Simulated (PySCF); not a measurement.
Gas-phase reaction: 2 InF + 2 F₂O ⇌ 2 InF₃ + O₂

Computed with PySCF and rigid-rotor harmonic-oscillator thermochemistry at 1 bar. † marks an energy on the PBE0/def2-TZVP geometry and frequencies. CCSD(T) freezes the core. Open shells (unrestricted): O₂ (multiplicity 3); the rest are closed-shell singlets. B3LYP is the form with VWN-RPA correlation. In: scalar-relativistic def2 core potential, no spin-orbit coupling. CCSD(T) isn't extrapolated to the basis-set limit; its ΔH°(298 K) is -1119.3 kJ in def2-SVP and -1086.8 kJ in def2-TZVPP. The harmonic model lacks anharmonicity and excited electronic states, which grow with temperature; levels with a mode under 35 cm⁻¹ are left out.

ΔH° and ΔS° at 298 K: B3LYP/def2-TZVP† -1017 kJ, -140 J/K; CCSD(T)/def2-SVP† -1119 kJ, -140 J/K; CCSD(T)/def2-TZVPP† -1087 kJ, -140 J/K.

Task: With the heat capacities included, give log10 K (1 bar) at 500, 1000, 1200, 1800, 2000 K from B3LYP/def2-TZVP†, CCSD(T)/def2-SVP†, CCSD(T)/def2-TZVPP†.

Result: 
```tsv
T (K)	B3LYP/def2-TZVP†	CCSD(T)/def2-SVP†	CCSD(T)/def2-TZVPP†
500	99.0	109.7	106.3
1000	46.2	51.6	49.9
1200	37.5	41.9	40.5
1800	23.0	25.9	25.0
2000	20.1	22.7	21.9
```
